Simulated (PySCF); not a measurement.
Worked example: self-consistent single point of Si (R-3m, 2 atoms in the cell) in PySCF.

Method of the run: PBESOL, Gaussian basis gth-dzvp, GTH pseudopotentials gth-pbe, FFT density fitting with multigrid (PySCF 2.14.0).

The change in words: lattice scaled by 0.98; kmesh: 4 4 4 → 6 6 6. Reference geometry:
```
CELL_PARAMETERS angstrom
      0.00000     2.70735     2.70735
      2.70735     0.00000     2.70735
      2.70735     2.70735     0.00000
ATOMIC_POSITIONS crystal
  Si 0.00533 0.00533 0.00533
  Si 0.25000 0.25000 0.25000
```

Reference input (self-consistent single point, DFT PBESOL, Gaussian basis gth-dzvp, GTH pseudopotentials gth-pbe, FFT density fitting with multigrid): cell.basis = gth-dzvp; cell.pseudo = gth-pbe; cell.ke_cutoff = 50 Ha; make_kpts mesh = 4 4 4; mf.xc = pbesol; smearing.sigma = 0.000367493 Ha; smearing.method = fermi; cell.precision = 1e-07; solver class = KRKS; density fitting = multigrid_numint; mf.conv_tol = 1e-09 Ha; mf.max_cycle = 100. This run's input differs from it in these lines:

```diff
@@ -4,8 +4,8 @@
 cell = gto.Cell()
-cell.a = np.array([[0, 5.11615758, 5.11615758],
-              [5.11615758, 0, 5.11615758],
-              [5.11615758, 5.11615758, 0]])
+cell.a = np.array([[0, 5.01383458, 5.01383458],
+              [5.01383458, 0, 5.01383458],
+              [5.01383458, 5.01383458, 0]])
 cell.atom = '''
-Si     0.05454847     0.05454847     0.05454847
-Si     2.55807879     2.55807879     2.55807879
+Si      0.0534575      0.0534575      0.0534575
+Si     2.50691729     2.50691729     2.50691729
 '''
@@ -20,3 +20,3 @@
 
-kpts = cell.make_kpts([4, 4, 4])
+kpts = cell.make_kpts([6, 6, 6])
 kmf = dft.KRKS(cell, kpts).multigrid_numint()
```

Log, with long lists cut:

```
init E= -8.06493635188828
    sigma = 0.000367493  Optimized mu = 0.260429047486  entropy = 4.28071725596e-14
nelec by numeric integration = 7.99999999999939
    Total E(T) = -7.83952786778718  Free energy = -7.83952786778718  E0 = -7.83952786778718
cycle= 1 E= -7.83952786778718  delta_E= 0.225  |g|= 0.569  |ddm|=  183
    sigma = 0.000367493  Optimized mu = 0.264780388194  entropy = 2.23734003879e-11
nelec by numeric integration = 7.99999999999936
    Total E(T) = -7.84050578784542  Free energy = -7.84050578784543  E0 = -7.84050578784542
cycle= 2 E= -7.84050578784542  delta_E= -0.000978  |g|= 0.351  |ddm|= 33.4
   [... lines left out ...]
cycle= 5 E= -7.84111267670201  delta_E= -4.41e-06  |g|= 0.000395  |ddm|= 5.87
    sigma = 0.000367493  Optimized mu = 0.272103406837  entropy = 6.04238921796e-07
nelec by numeric integration = 7.99999999999931
    Total E(T) = -7.84111267726307  Free energy = -7.84111267748512  E0 = -7.8411126773741
cycle= 6 E= -7.84111267726307  delta_E= -5.61e-10  |g|= 1.73e-05  |ddm|= 0.00933
    sigma = 0.000367493  Optimized mu = 0.272103252998  entropy = 6.04577676846e-07
nelec by numeric integration = 7.9999999999993054
    Total E(T) = -7.8411126772636  Free energy = -7.84111267748578  E0 = -7.84111267737469
Extra cycle  E= -7.8411126772636  delta_E= -5.33e-13  |g|= 4.48e-06  |ddm|= 0.00172
converged SCF energy = -7.8411126772636
electrons per cell = 8.000000
highest filled level = 0.267059 Ha, lowest empty level = 0.277297 Ha
```

The run converged in 6 iterations. Against the reference run the free energy goes down by 32.8 meV/atom and the gap on the mesh goes from 0.369 to 0.279 eV.

The starting cell has typed, rounded lattice constants, without a prior relaxation at this level. Its lattice was rescaled by up to half a per cent. One atom was moved a little off its site on purpose. For this run, on top of that: lattice scaled by 0.98. Values carry the incompleteness of an atom-centred basis. Another mesh or the band path of this cell gives a smaller gap, so this value is not converged in the mesh.

Cost on one core of a shared machine: roughly 2 min.
